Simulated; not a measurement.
Worked example: self-consistent single point of MgBr2 (P1, 3 atoms in the cell) in the unnamed code.

Computed with LDA (PW92), default PAW files made with PBE (plane waves; the unnamed code).

The change in words: atoms moved at random. Reference geometry:
```
MgBr2
1.0
    3.76142     0.00000     0.00000
   -1.88071     3.25748     0.00000
    0.00000     0.00000     6.24251
Mg Br
1 2
Direct
  0.00000   0.00000   0.00000
  0.33333   0.66667   0.23348
  0.66667   0.33333   0.76652
```

Reference input (self-consistent single point, DFT, LDA (PW92), plane waves, default PAW files made with PBE): kpoints.mp_grid.grid = 10 10 6; hamiltonian.xc = lda; hamiltonian.pseudopotentials = {kind: paw} (the program's default PAW files); scf.occupations.method = fixed. This run's input differs from it in these lines:

Input for the unnamed code:
```diff
@@ -6,5 +6,5 @@
   atoms:
-    - { symbol: Mg, position: [0.000000, 0.000000, 0.000000] }
-    - { symbol: Br, position: [0.333333, 0.666667, 0.233480] }
-    - { symbol: Br, position: [0.666667, 0.333333, 0.766520] }
+    - { symbol: Mg, position: [-0.006752, 0.004463, 0.002308] }
+    - { symbol: Br, position: [0.343988, 0.660359, 0.238331] }
+    - { symbol: Br, position: [0.662764, 0.335177, 0.759360] }
 kpoints:
```

Output, abridged:

```
SCF iter   1: F=—  HF=-7293.842240 eV  |F-HF|=—  |Δ(HF+E_count)|=         —  Δρ=5.06e-3  dr2=8.92e-3  ethr=1.77e-3  ⟨swp⟩=5.8  Hψ=24602  notcnv=0  defer=551
all-band conjugate gradients solve this SCF's bands
preconditioner: auto → Resta (q_TF=auto, 2.249 Å⁻¹)
SCF iter   2: F=—  HF=-7293.837533 eV  |F-HF|=—  |Δ(HF+E_count)|=   4.71e-3  Δρ=2.41e-3  dr2=2.71e-3  ethr=3.71e-5  ⟨swp⟩=2.0  Hψ=11552  notcnv=0  defer=608
SCF iter   3: F=—  HF=-7293.836851 eV  |F-HF|=—  |Δ(HF+E_count)|=   6.82e-4  Δρ=5.07e-4  dr2=1.62e-4  ethr=1.13e-5  ⟨swp⟩=2.4  Hψ=8264  notcnv=0  defer=608
SCF iter   4: F=—  HF=-7293.836837 eV  |F-HF|=—  |Δ(HF+E_count)|=   1.34e-5  Δρ=6.40e-5  dr2=3.94e-6  ethr=6.76e-7  ⟨swp⟩=1.1  Hψ=5143  notcnv=0  defer=544
SCF iter   5: F=—  HF=-7293.836839 eV  |F-HF|=—  |Δ(HF+E_count)|=   1.59e-6  Δρ=1.95e-5  dr2=4.49e-7  ethr=1.64e-8  ⟨swp⟩=2.0  Hψ=6737  notcnv=0  defer=268
SCF iter   6: F=-7293.836839 eV  HF=-7293.836839 eV  |F-HF|=4.49e-9  |Δ(HF+E_count)|=   2.41e-7  Δρ=3.49e-6  dr2=1.30e-8  ethr=4.17e-10  ⟨swp⟩=8.1  Hψ=27231  notcnv=0
SCF 1 converged in 6 iterations: F = -7293.836839 eV  dr2 = 1.30e-8
Free energy (F): -7293.836839 eV
Internal energy: -7293.836839 eV  (E = F + TS)
E sigma→0 (E₀):  -7293.836839 eV
Fermi energy:    2.860826 eV
--- Forces (eV/Å), atoms counted from 1 ---
  atom   1  Mg     0.17906546    -0.06617235    -0.18986295
  atom   2  Br    -0.18435998     0.06456926     0.13032943
  atom   3  Br     0.00529046     0.00160461     0.05953286
--- Stress (GPa, compression-positive) ---
       -0.011809       0.117735      -0.534902
        0.117735       0.062158       0.173516
       -0.534902       0.173516      -0.218617
  P = ⅓ Tr σ = -0.0561 GPa (-0.561 kbar)
  The stress holds the Pulay correction. Without it, at fixed plane waves, as pw.x and ABINIT print it: P = -0.0817 GPa
```

The run converged in 6 iterations. Against the reference run the free energy is nearly the same (within 1 meV/atom), the pressure goes from 0.80 to -0.06 GPa, the largest force moves little (0.268 to 0.269 eV/Å) and the gap on the mesh goes from 4.322 to 4.246 eV.

The starting cell comes from a database of computed structures (which also holds hypothetical and non-ambient phases and stackings), without a prior relaxation at this level. Its lattice was rescaled by a random factor within 2.5 % of one. For this run, on top of that: atoms moved at random. The unnamed code's pressure includes its estimate of the finite-basis (Pulay) stress.
